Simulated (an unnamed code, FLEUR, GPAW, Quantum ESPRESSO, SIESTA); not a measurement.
One structure in several programs: Ga3Pt5 (P1, 8 atoms in the cell)

Self-consistent single point.

```yaml
crystal:
  lattice:
    - [3.75486, -4.00276, 0.00000]
    - [3.75486, 4.00276, 0.00000]
    - [0.00000, 0.00000, 3.96456]
  atoms:
    - { symbol: Ga, position: [0.98704, 0.99622, 0.01277] }
    - { symbol: Ga, position: [0.73972, 0.29906, 0.48880] }
    - { symbol: Ga, position: [0.27356, 0.69305, 0.49495] }
    - { symbol: Pt, position: [0.51609, 0.53226, 0.04047] }
    - { symbol: Pt, position: [0.98337, 0.50062, 0.97066] }
    - { symbol: Pt, position: [0.49787, 0.01021, 0.98188] }
    - { symbol: Pt, position: [0.20342, 0.19219, 0.50834] }
    - { symbol: Pt, position: [0.79893, 0.77640, 0.50213] }
```

All programs got the same cell, k-point mesh and kind of occupations (in the unnamed code's words: kpoints.mp_grid.grid = 3 3 4; scf.occupations.method = fermi_dirac; scf.occupations.width = 0.05 eV); potentials, basis and cutoffs are each program's usual ones.

| code | model | pressure (GPa) | largest force (eV/Å) | k-points | cutoff |
|---|---|---|---|---|---|
| unnamed code | PBEsol, PAW files made with PBE | 1.51 | 2.686 | 19 | 420 eV |
| GPAW | PBEsol, GPAW PAW datasets PBEsol (made by gpaw-setup) | 2.02 | 2.669 | 19 | 600 eV |
| FLEUR | PBEsol, all-electron FLAPW (FLEUR), scalar-relativistic valence | – | 2.639 | 19 | Kmax 3.8 1/bohr |
| Quantum ESPRESSO | PBEsol, GBRV 1.5 ultrasoft (PBESOL) pseudopotentials | 1.12 | 2.680 | 19 | 50 Ry |
| SIESTA | GGA PBEsol, numerical atomic orbitals DZP, PseudoDojo PBEsol standard norm-conserving potentials (rewritten from UPF to PSML) | 2.54 | 3.130 | 20 | grid 300 Ry |

Size of the force on each atom (eV/Å): Sizes of forces hide their directions.

```
code                Ga1    Ga2    Ga3    Pt4    Pt5    Pt6    Pt7    Pt8
----------------  -----  -----  -----  -----  -----  -----  -----  -----
unnamed           0.540  1.193  0.697  2.686  2.665  0.968  0.737  1.450
GPAW              0.567  1.246  0.731  2.669  2.648  0.945  0.757  1.428
FLEUR             0.544  1.194  0.705  2.639  2.630  0.949  0.717  1.426
Quantum ESPRESSO  0.540  1.195  0.696  2.680  2.660  0.964  0.738  1.446
SIESTA            0.625  1.615  0.803  3.099  3.130  1.097  0.975  1.654
```

A dash marks a value that a program does not give, or that is left out as unsure.

The spread over the programs that give each value: pressure within 1.42 GPa; largest force within 0.491 eV/Å.

The starting cell comes from a database of computed structures (which also holds hypothetical and non-ambient phases and stackings), without a prior relaxation at this level. Its atoms were displaced at random from the sites of space group no. 65. On the unnamed code's run: Spin-orbit coupling is off. Spin polarisation is off. In the base run, forces exceed 1 eV/Å. Without a gap this mesh is coarse (it stands for a supercell whose shortest vector is 16 Å).

**Question.** Why do the programs differ, and what cannot be compared?

**Answer.** Differences of this kind can come from the potentials, where these differ, and from what each basis and cutoff leave unconverged. The valence holds different numbers of electrons (unnamed code 129, GPAW 89, FLEUR 119, Quantum ESPRESSO 137, SIESTA 129). The zero of total energies and Fermi levels follows the potentials and each program's conventions, so they are not compared here. SIESTA uses small atom-centred bases, whose incompleteness enters pressures, forces and empty levels differently from a plane-wave cutoff. FLEUR treats all electrons, but the usual bases taken here (sphere radii, linearisation, local orbitals, empty states) were not tested for convergence, so the values are no reference for the others. The unnamed code's pressure is given at a fixed set of plane waves, as the other plane-wave codes print theirs; with its correction for the finite basis it is 1.59 GPa. The programs reduce the same mesh by symmetry to different extents, which changes the work and not the result. In the pressure, SIESTA (by 1.03) lies more than 1 GPa from the median of the plane-wave programs. In the force vectors, SIESTA (by 0.470) lies more than 0.08 eV/Å from the median of the plane-wave programs.

The shared mesh is coarse (it stands for a supercell whose shortest vector is 16 Å), so the values are not converged in it.

Left out of this page: ABINIT (stopped by limits of time or memory); CP2K (unsound by tests on forces, stress, charge or solver warnings).

Keys are those of the unnamed code.
